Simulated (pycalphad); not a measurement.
An equivalent pycalphad script:

```python
from pycalphad import Database, equilibrium, calculate, variables as v
import numpy as np
db = Database('COST507.tdb')
comps = ['TA', 'AL', 'VA']
phases = ['AL3M_D022', 'AL3TA2_H', 'AL3TA2_L', 'BCC_A2', 'FCC_A1', 'LIQUID', 'SIGMA']
eq = equilibrium(db, comps, phases, {v.X('AL'): 0.13, v.T: np.arange(3050, 499, -75), v.P: 101325, v.N: 1}, output=['HM', 'SM'])
```

Source of the numbers: pycalphad with the COST 507 light-alloy database (1999); pressure 1 atm. No gas phase is included, though pure Al would boil below 3050 K. The data set is of 1999 and partly superseded. Phase fractions are per mole of atoms. Diffusion is slow at the low end, where real alloys seldom reach equilibrium.

Results at three of the temperatures:

```
T = 2825.00 K, P = 101325 Pa, N = 1 mol of atoms
G = -227712 J/mol, H = 81710 J/mol, S = 109.53 J/(mol K)  (SER reference)
chemical potentials (J/mol): Ta -222245, Al -264304
phase             fraction      x(Ta)      x(Al)
LIQUID              0.5213     0.7804     0.2196
BCC_A2              0.4787     0.9676     0.0324
```

```
T = 2150.00 K, P = 101325 Pa, N = 1 mol of atoms
G = -158821 J/mol, H = 44958 J/mol, S = 94.78 J/(mol K)  (SER reference)
chemical potentials (J/mol): Ta -155100, Al -183726
phase             fraction      x(Ta)      x(Al)
BCC_A2              0.8541     0.8951     0.1049
SIGMA               0.1459     0.7231     0.2769
```

```
T = 1475.00 K, P = 101325 Pa, N = 1 mol of atoms
G = -98865 J/mol, H = 22700 J/mol, S = 82.42 J/(mol K)  (SER reference)
chemical potentials (J/mol): Ta -92854, Al -139087
phase             fraction      x(Ta)      x(Al)
BCC_A2              0.6043     0.9610     0.0390
SIGMA               0.3957     0.7311     0.2689
```

Changes of the phase set, refined by bisection:

```
T (K)   phases above  phases below
------  ------------  ------------
3043.8        liquid  bcc + liquid
2270.4  bcc + liquid   bcc + SIGMA
```

Database names, with the compositions (at.%) that they take in these runs: SIGMA: Ta 72 Al 27. BCC_A2 is bcc.
